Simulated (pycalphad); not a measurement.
All values are pycalphad results on the COST 507 light-alloy database (1999) (1 atm), not direct measurements. These are 1990s assessments: newer ones move some temperatures and phases. Not assessed as a whole: an extrapolation from subsystems, which can miss ternary compounds. Phase fractions are per mole of atoms.

Give the equilibrium state of Al-1.695Cu-0.2398Mg-0.9878Cr (wt.%) at 490 K.

fcc, fraction 0.941, with 0.15 Cu, 0.22 Mg, <0.01 Cr wt.%; AL13CR2, fraction 0.039, with no Cu, no Mg, 22.9 Cr wt.%; ALCU_THETA, fraction 0.019, with 54.0 Cu, no Mg, no Cr wt.%; SPHASE, fraction 0.001, with 44.8 Cu, 17.1 Mg, no Cr wt.%.

Give the equilibrium state of Al-1.695Cu-0.2398Mg-0.9878Cr (wt.%) at 610 K.

fcc, fraction 0.949, with 0.78 Cu, 0.26 Mg, 0.02 Cr wt.%; AL13CR2, fraction 0.038, with no Cu, no Mg, 22.9 Cr wt.%; ALCU_THETA, fraction 0.013, with 53.7 Cu, no Mg, no Cr wt.%.

Database names, with the compositions (at.%) that they take in these runs: AL13CR2: Al 87 Cr 13; ALCU_THETA: Al 67 Cu 33; SPHASE: Al 50 Cu 25 Mg 25. An entry "none" or "no" means that the model of the phase leaves that element out.
